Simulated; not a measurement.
## Habitual settings against a tight run: Cr₆BC₃ (P1, 10 atoms in the cell)

Self-consistent single point.

```xyz
10
Lattice="6.9382 0.0000 0.0000 0.0000 1.4226 4.6053 0.0000 -1.4226 4.6053" Properties=species:S:1:pos:R:3 pbc="T T T"
Cr     5.6657    -0.0201     1.3628
Cr     1.3232    -0.0171     1.3895
Cr     4.7220    -0.0068     7.8711
Cr     2.1941     0.0107     7.9420
Cr    -0.0278     0.0153     3.6461
Cr     3.4455     0.0241     5.3770
B      3.4782    -0.0214     2.2271
C      5.2925    -0.0443     4.6292
C      1.6642     0.0018     4.5775
C     -0.0046     0.0578     7.0312
```

Method of the run: LDA (PW92), default PAW files made with PBE (plane waves).

Base settings: basis.ecutwfc = 420 eV; kpoints.mp_grid.grid = 3 7 7; hamiltonian.xc = lda; hamiltonian.pseudopotentials = {kind: paw} (the program's default PAW files); scf.occupations.method = cold; scf.occupations.width = 0.1 eV.

Tight run (finer mesh or higher cutoff; not a proven limit): basis.ecutwfc: 420 eV → 590 eV; kpoints.mp_grid.grid: 3 7 7 → 5 10 10; scf.convergence.dr2_threshold: default (1e-07 eV) → 1e-09 eV. It gave Fermi level (on the code's own zero) 17.94 eV; pressure -15.42 GPa; largest force (vector length) 1.559 eV/Å.

Quick runs, as changes from the base:
- A: the base itself
- B: basis.ecutwfc: 420 eV → 250 eV; kpoints.mp_grid.grid: 3 7 7 → 1 1 1; kpoints.mp_grid.shift: default → 0.5 0.5 0.5; scf.convergence.dr2_threshold: default (1e-07 eV) → 0.001 eV
- C: basis.ecutwfc: 420 eV → 210 eV; kpoints.mp_grid.grid: 3 7 7 → 4 4 4; hamiltonian.xc: lda → pbesol; scf.occupations.method: cold → fermi_dirac; scf.occupations.width: 0.1 eV → 0.5 eV [PBEsol]
- D: basis.ecutwfc: 420 eV → 210 eV; kpoints.mp_grid.grid: 3 7 7 → 2 2 2; kpoints.mp_grid.shift: default → 0.5 0.5 0.5
- E: basis.ecutwfc: 420 eV → 250 eV; kpoints.mp_grid.grid: 3 7 7 → 6 6 6; scf.occupations.method: cold → methfessel_paxton; scf.occupations.width: 0.1 eV → 0.5 eV
- F: kpoints.mp_grid.grid: 3 7 7 → 4 4 4

Energies are extrapolated to zero smearing width, which holds to low order in the width alone.

Dashes: energy of C, another energy zero.

† marks runs with another functional, U, potentials or spin treatment: their distance from the tight run is not a convergence error alone.

The count of work is k-points × plane waves × bands × iterations; it is no time. 

Pressures in the table are the program's without its Pulay estimate, at a fixed set of plane waves; the tight run's value above holds the estimate.

The starting cell comes from a database of computed structures (which also holds hypothetical and non-ambient phases and stackings), without a prior relaxation at this level. Its atoms were displaced at random from the sites of space group no. 38. Spin polarisation is off. In the base run, with a pressure of about -15 GPa the cell is away from its equilibrium volume at this level. In the base run, forces exceed 1 eV/Å.

```csv
run,energy less tight (meV/atom),pressure less tight (GPa),largest miss in a force vector (eV/Å),count of work / tight
A,3.1,-0.28,0.055,0.14
B,1480.6,-112.25,6.309,0.00085
C†,–,-283.54,1.155,0.030
D,4166.6,-298.48,1.389,0.0032
E,1153.4,-110.56,1.251,0.100
F,11.1,-0.09,0.173,0.068
```

Among the runs at the tight run's level, the energy misses run from 3.1 to 4166.6 meV/atom.

Keys are those of the program.
